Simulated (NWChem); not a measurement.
System: C$_{4}$H$_{6}$S; SMILES C(#C)CCS

```xyz
11

C      0.9417    -2.4369     0.1655
C      0.0593    -1.6447    -0.0607
C     -1.0226    -0.6936    -0.3116
C     -0.8693     0.6493     0.4300
S      0.5796     1.6654    -0.0696
H      1.7325    -3.1254     0.3580
H     -1.9784    -1.1406    -0.0001
H     -1.1118    -0.5061    -1.3903
H     -1.7819     1.2406     0.3106
H     -0.7283     0.4717     1.4998
H      0.1484     1.9443    -1.3199
```
Atoms are numbered in this order, from 1.

Program: NWChem. Pople sets run with spherical d functions. Geometry: optimised at B3LYP/6-31G* (spherical d). Level: B3LYP/6-31G* with SMD (1 M gas to 1 M solution), gas-phase geometry.

For solvent water:

* **solvation free energy (kcal/mol)**: -3.4
* **cavity-dispersion-structure term (kcal/mol)**: 3.8
* **dipole in solution (D)**: 2.71

### Question
How do the values read with solvent toluene instead?

### Answer
The solvation free energy (kcal/mol) is -5.9 and the cavity-dispersion-structure term (kcal/mol) is -2.0. The dipole in solution (D) is 2.30.
